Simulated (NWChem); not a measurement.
# C5H5Cl; SMILES C=C(Cl)C=C=C

```xyz
11

C      0.2783    -2.7681     0.0000
C     -0.3598    -1.6312     0.0000
C     -1.0332    -0.5012     0.0000
C     -0.4709     0.8509     0.0000
C     -1.2089     1.9675     0.0000
Cl     1.2884     0.9724     0.0000
H      0.5639    -3.2623    -0.9274
H      0.5639    -3.2623     0.9274
H     -2.1233    -0.5379     0.0000
H     -0.7629     2.9546     0.0000
H     -2.2927     1.8976     0.0000
```
Atoms are numbered in this order, from 1.

Computed with NWChem. Geometry optimised at B3LYP/6-31G*; all other runs use it. Pople sets run with spherical d functions.

```
quantity                                                level  value
-----------------------------------------  ------------------  -----
dipole in solution (D) in n-hexane          B3LYP/6-31G*, SMD   1.82
vertical, lowest excitation, singlet (eV)  PBE/def2-SVPD, TDA   4.80
vertical ionisation energy, ΔSCF (eV)            PBE/def2-SVP   8.56
anisotropy (bohr³), static                      PBE/def2-SVPD   71.8
dipole (D)                                       B3LYP/6-31G*   1.58
highest harmonic frequency (cm⁻¹)                B3LYP/6-31G*   3280
```
